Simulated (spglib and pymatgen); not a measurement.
This cell was written in a non-standard basis with a shifted origin.

```yaml
crystal:
  lattice:
    - [7.25190, -2.85116, -7.60163]
    - [-1.02118, -14.82101, -11.00453]
    - [1.02192, 8.56243, 0.20721]
  atoms:
    - { symbol: Ag, position: [0.60775, 0.68531, 0.44944] }
    - { symbol: Ag, position: [0.52379, 0.26927, 0.44944] }
    - { symbol: Ag, position: [0.27379, 0.01927, 0.44944] }
    - { symbol: Ag, position: [0.85775, 0.93531, 0.44944] }
    - { symbol: Ba, position: [0.56640, 0.97792, 0.20070] }
    - { symbol: Ba, position: [0.06626, 0.47778, 0.20042] }
    - { symbol: Ba, position: [0.56514, 0.97666, 0.69818] }
    - { symbol: Ba, position: [0.06528, 0.47680, 0.69846] }
    - { symbol: Ba, position: [0.31640, 0.72792, 0.20070] }
    - { symbol: Ba, position: [0.31528, 0.72680, 0.69846] }
    - { symbol: Ba, position: [0.81626, 0.22778, 0.20042] }
    - { symbol: Ba, position: [0.81514, 0.22666, 0.69818] }
    - { symbol: Si, position: [0.09740, 0.19000, 0.96524] }
    - { symbol: Si, position: [0.03414, 0.76458, 0.93364] }
    - { symbol: Si, position: [0.10066, 0.19240, 0.44944] }
    - { symbol: Si, position: [0.35066, 0.44240, 0.44944] }
    - { symbol: Si, position: [0.50702, 0.28038, 0.96524] }
    - { symbol: Si, position: [0.86886, 0.91854, 0.92232] }
    - { symbol: Si, position: [0.78088, 0.51218, 0.44944] }
    - { symbol: Si, position: [0.03088, 0.76218, 0.44944] }
    - { symbol: Si, position: [0.62452, 0.67420, 0.93364] }
    - { symbol: Si, position: [0.35306, 0.44566, 0.97656] }
    - { symbol: Si, position: [0.26268, 0.03604, 0.97656] }
    - { symbol: Si, position: [0.77848, 0.50892, 0.92232] }
```

### Question
Find the space group, the conventional cell and the occupied Wyckoff positions.

### Answer
Orthorhombic, point group mmm, Pearson symbol oF96; the primitive cell holds 24 atoms. Sites, in one of the equivalent choices of origin:

Space group Fddd, origin choice 1 (No. 70); a = 8.6202 Å, b = 14.9433 Å, c = 19.9927 Å, α = 90.00°, β = 90.00°, γ = 90.00°

| atom | site | symmetry | x | y | z |
|---|---|---|---|---|---|
| Ba | 16g | ..2 | 0.0000 | 0.0000 | 0.1244 |
| Ba | 16g | ..2 | 0.0000 | 0.0000 | 0.3755 |
| Si | 32h | 1 | 0.2607 | 0.0798 | 0.0028 |
| Si | 16f | .2. | 0.0000 | 0.3401 | 0.0000 |
| Ag | 16f | .2. | 0.0000 | 0.1670 | 0.0000 |

Structure: Materials Project mp-9867, relaxed with DFT. By spglib and pymatgen, symprec 0.01 Å.
